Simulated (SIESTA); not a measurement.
SIESTA 5.4.2, DFT, PBE, numerical atomic orbitals DZP, PseudoDojo PBE standard norm-conserving (rewritten from UPF to PSML): diamond-structure Si, atoms displaced (Si96), 96 atoms. Basis and mesh were picked for this test and aren't claimed converged.

```json
{
 "cell": "16.29, 10.86, 10.86 Å; 90, 90, 90°",
 "distance_to_the_nearest_atom": "2.24 to 2.37 Å",
 "task": "scf",
 "k mesh": "1×1×1",
 "PAO.BasisSize": "DZP",
 "PAO.EnergyShift": "0.01 Ry",
 "MeshCutoff": "300 Ry",
 "ElectronicTemperature": "300 K",
 "MaxSCFIterations": "200",
 "SCF.Mixer.Method": "Pulay",
 "SCF.Mixer.Weight": "0.25",
 "SCF.Mixer.History": "6",
 "SCF.DM.Tolerance": "0.0001",
 "SolutionMethod": "diagon (default)",
 "Diag.Algorithm": "Divide-and-Conquer (default)",
 "SCF.Mix": "Hamiltonian (default)",
 "SCF.H.Tolerance": "0.001 eV (default)",
 "SCF.Mixer.Variant": "stable (default)",
 "k-points": "1",
 "basis_orbitals": "1248",
 "electrons": "384",
 "real_space_mesh": "180×120×120"
}
```

Machine A. It runs on a single node (AMD EPYC (Zen 5), 96 cores on 1 socket, no SMT, 12 L3 cache groups).

Machine B. It runs on a single node (Intel Xeon 6 (Granite Rapids), 96 cores on 1 socket, 2 hardware threads a core, 3 L3 cache groups, 3 NUMA nodes).

Wall times, medians of two to five repeats, each run alone on the node (launch to exit). Unless noted, each process is bound to its own block of adjacent cores. The build: conda-forge: Open MPI, OpenBLAS, ScaLAPACK, ELSI, no OpenMP; another build can shift the numbers. Scratch files lie in a memory file system.

On machine A:

```json
[
 {"run": "48 ranks", "wall time on A": "6.6 s"},
 {"run": "96 ranks", "wall time on A": "6.5 s"},
 {"run": "24 ranks", "wall time on A": "9.2 s"},
 {"run": "4 ranks", "wall time on A": "47 s"},
 {"run": "8 ranks", "wall time on A": "25 s"},
 {"run": "32 ranks", "wall time on A": "7.7 s"},
 {"run": "64 ranks", "wall time on A": "6.2 s"},
 {"run": "16 ranks", "wall time on A": "13 s"}
]
```

Predict the times on machine B.


```csv
run,A,B,B over A
48 ranks,6.6 s,7.0 s,1.1
96 ranks,6.5 s,4.9 s,0.76
24 ranks,9.2 s,11 s,1.2
4 ranks,47 s,60 s,1.3
8 ranks,25 s,32 s,1.3
32 ranks,7.7 s,9.0 s,1.2
64 ranks,6.2 s,5.8 s,0.93
16 ranks,13 s,16 s,1.3
```

B takes 0.76 to 1.3 times the time of A. The shortest run is 64 ranks on A and 96 ranks on B, though on at least one machine the two are level within 8 % or the scatter of repeats.
